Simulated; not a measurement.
System: disilene, Si$_{2}$H$_{4}$ (charge 0, singlet). 
Coordinates optimised at B3LYP-D3(BJ)/def2-TZVP:
SMILES: [SiH2]=[SiH2]
```xyz
6

Si    -1.0649    -0.0301     0.1741
Si     1.0649     0.0301    -0.1741
H     -1.8845     1.1541    -0.1595
H     -1.7937    -1.3004    -0.0278
H      1.8845    -1.1541     0.1595
H      1.7937     1.3004     0.0278
```
Charge 0, spin multiplicity 1.

Atomisation energy built up term by term with the program (kcal/mol; UHF references for open shells; valence terms freeze the core; atomic spin-orbit terms are left out). Basis-set limits of correlation are two-point, X^-3; Hartree-Fock from the larger set.

The Hartree-Fock reference is unstable (checked in the largest basis), which strains HF and MP2. 

```tsv
term	basis	kcal/mol
Hartree-Fock	cc-pV(Q+d)Z	271.73
CCSD correlation	CBS(cc-pV(T+d)Z,cc-pV(Q+d)Z)	97.19
(T)	CBS(cc-pV(T+d)Z,cc-pV(Q+d)Z)	5.81
core correlation	cc-pwCVTZ	-0.29
scalar relativity (X2C)	cc-pVTZ-DK against cc-pVTZ	-1.11
sum: De		373.3
```

(T) makes 1.6 % of the CCSD(T) atomisation energy; under 5 % is typical of single-reference molecules.
